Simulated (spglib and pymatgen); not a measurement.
**Sr(Cu₂As)₂ structure problem**

A powder of Sr(Cu2As)2 is trigonal.

Simulated powder pattern, Cu Kα, λ = 1.54184 Å (kinematic, ideal powder, no thermal factors, no anomalous dispersion; the 18 strongest lines at most, above 1 %, up to 2θ = 90°):

```
2θ (°)  I/Imax (%)
------  ----------
11.23           39
29.04           20
31.23           13
34.13          9.6
36.48           67
39.45           16
43.54          100
45.11          7.4
45.93           31
56.46           13
58.07           16
65.14           10
65.26          8.7
68.67          8.8
75.30           14
79.95           15
81.65           10
86.70          7.7
```

### Question
What lattice and cell parameters give these lines?

### Answer
Centring R, a = 4.1568 Å, b = 4.1568 Å, c = 23.6405 Å, α = 90.00°, β = 90.00°, γ = 120.00°. Lines: 11.23° (0003), 29.04° (1 0 -1 4), 31.23° (0 1 -1 5), 34.13° (0009), 36.48° (1 0 -1 7), 39.45° (0 1 -1 8), 43.54° (1 1 -2 0), 45.11° (1 1 -2 3), 45.93° (1 0 -1 10), 56.46° (1 1 -2 9), 58.07° (0 2 -2 7), 65.14° (0 2 -2 10), 65.26° (1 1 -2 12), 68.67° (1 0 -1 16), 75.30° (2 1 -3 7), 79.95° (3 0 -3 0), 81.65° (2 1 -3 10), 86.70° (0 1 -1 20). The structure behind the pattern has space group R-3m, hexagonal axes (No. 166); the lines alone need not fix it.

The structure is the DFT-relaxed one (GGA, GGA+U or r2SCAN) of Materials Project entry mp-10441. Analysis: spglib and pymatgen, 0.01 Å.
